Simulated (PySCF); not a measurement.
Gas-phase reaction: 3 ethylsilane = 3 SiH3 + 3 H + 2 C3H6 (cyclic)

Energies from PySCF, thermal terms from the rigid-rotor harmonic-oscillator model, ideal gas at 1 bar. † marks an energy on the PBE0/def2-TZVP geometry and frequencies; other levels use their own. Open shells (unrestricted): SiH3 (multiplicity 2), H (multiplicity 2); the rest are closed-shell singlets. The harmonic model lacks anharmonicity and excited electronic states, which grow with temperature; levels with a mode under 35 cm⁻¹ are left out. Internal rotation in ethylsilane is treated as a harmonic vibration of one conformer, which makes the entropy rough.

ΔH° and ΔS° at 298 K: HF/def2-TZVP† 1159 kJ, 575 J/K; PBE/def2-TZVP† 1368 kJ, 575 J/K; PBE0/def2-SVP† 1380 kJ, 575 J/K; PBE0/def2-TZVP 1386 kJ, 575 J/K; ωB97M-V/def2-TZVP† 1462 kJ, 575 J/K.

Question: With the heat capacities included, give log10 K (1 bar) at 600, 1200, 1600, 1800, 2000 K from HF/def2-TZVP†, PBE/def2-TZVP†, PBE0/def2-SVP†, PBE0/def2-TZVP, ωB97M-V/def2-TZVP†.

Answer: 
```
T (K)  HF/def2-TZVP†  PBE/def2-TZVP†  PBE0/def2-SVP†  PBE0/def2-TZVP  ωB97M-V/def2-TZVP†
-----  -------------  --------------  --------------  --------------  ------------------
600            -70.6           -88.8           -89.9           -90.4               -97.0
1200           -19.9           -29.0           -29.6           -29.8               -33.1
1600            -7.4           -14.2           -14.6           -14.8               -17.3
1800            -3.2            -9.3            -9.6            -9.8               -12.0
2000             0.1            -5.4            -5.7            -5.8                -7.8
```
